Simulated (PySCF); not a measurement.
Gas-phase reaction: Al2F6 + 2 H ⇌ 2 AlF2 + 2 HF

Energies from PySCF, thermal terms from the rigid-rotor harmonic-oscillator model, ideal gas at 1 bar. The comparison is the NASA 1993 polynomial table, which mixes measured and estimated data. After a fit of one offset per element over all species, the range-separated, M06-2X, PBE0/def2-QZVP and CCSD(T)/def2-TZVPP enthalpies, where run, lie to one side of the table for Al2F6 (+36 kJ/mol), AlF2 (+60 kJ/mol): a fault of the table's entry, another state or a shared error of the levels is possible; this was not checked at source. † marks an energy on the PBE0/def2-TZVP geometry and frequencies. Open shells (unrestricted): H (multiplicity 2), AlF2 (multiplicity 2); the rest are closed-shell singlets. For this reaction the table lies outside the span of B3LYP, M06-2X, MP2, PBE0, r2SCAN, ωB97M-V, ωB97X-V in their largest bases here; which side is off was not settled. The table's entry may be an old estimate for Al2F6, AlF2 (not checked at source).

PBE/def2-TZVP† gives ΔH°(298 K) = 320.5 kJ.

Question: What does r2SCAN/def2-TZVP† give, and where does the table lie?

Answer: r2SCAN/def2-TZVP†: 375.2 kJ. Table: 263.4 kJ.
